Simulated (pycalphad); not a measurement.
Source of the numbers: pycalphad with the COST 507 light-alloy database (1999); pressure 1 atm. The database dates from 1999; later assessments differ in places, in temperatures and in the compounds included. Amounts are mole fractions of atoms.

Q: Give the equilibrium state of Al-3.72Li-6.93Mg (at.%) at 500 K.

A: 
```
T = 500.00 K, P = 101325 Pa, N = 1 mol of atoms
G = -17679 J/mol, H = 4366 J/mol, S = 44.09 J/(mol K)  (SER reference)
chemical potentials (J/mol): Al -15880, Li -49337, Mg -23876
phase             fraction      x(Al)      x(Li)      x(Mg)
FCC_A1              0.8928     0.9303     0.0252     0.0445
ALMG_BETA           0.0761     0.6114       none     0.3886
ALLI                0.0311     0.5286     0.4711   0.000278
```

Q: Give the equilibrium state of Al-3.72Li-6.93Mg (at.%) at 820 K.

A: FCC_A1, fraction 0.980, with 3.7 Li, 6.7 Mg at.%; LIQUID, fraction 0.020, with 4.5 Li, 20.5 Mg at.%.

Database names, with the compositions (at.%) that they take in these runs: ALMG_BETA: Al 61 Mg 39; ALLI: Al 52 Li 47. FCC_A1 is fcc. An entry "none" or "no" means that the model of the phase leaves that element out.
